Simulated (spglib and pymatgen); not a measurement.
```cif
data_Ho3Se6Tl3
_chemical_formula_sum 'Ho3 Tl3 Se6'
_space_group_name_H-M_alt 'R-3m :H'
_space_group_IT_number 166
_space_group_name_Hall '-R 3 2"'
_cell_length_a 4.14704
_cell_length_b 4.14704
_cell_length_c 23.21408
_cell_angle_alpha 90.000
_cell_angle_beta 90.000
_cell_angle_gamma 120.000
loop_
_atom_site_label
_atom_site_type_symbol
_atom_site_symmetry_multiplicity
_atom_site_Wyckoff_symbol
_atom_site_fract_x
_atom_site_fract_y
_atom_site_fract_z
_atom_site_occupancy
Ho1 Ho 3 a 0.00000 0.00000 0.00000 1
Tl1 Tl 3 b 0.00000 0.00000 0.50000 1
Se1 Se 6 c 0.00000 0.00000 0.26575 1
```

Q: What layers does a cut along (110) meet, and what is the surface unit cell?

A: Surface mesh 7.183 Å × 8.100 Å, angle 107.2°, area 55.58 Å². The stacking repeats (up to a lateral shift) every 2.074 Å. Layers (atoms within 0.1 Å grouped), per mesh:

| layer | height (Å) | atoms | formal charge | gap to next (Å) |
|---|---|---|---|---|
| 1 | 0.00 | Tl Ho Se2 | 0 | 2.07 |

With formal charges Ho +3, Tl +1, Se -2: every layer is neutral, Tasker type I (non-polar).

Coordinates from mp-569178 of the Materials Project (computed, not measured). (spglib and pymatgen; tolerance 0.01 Å.)
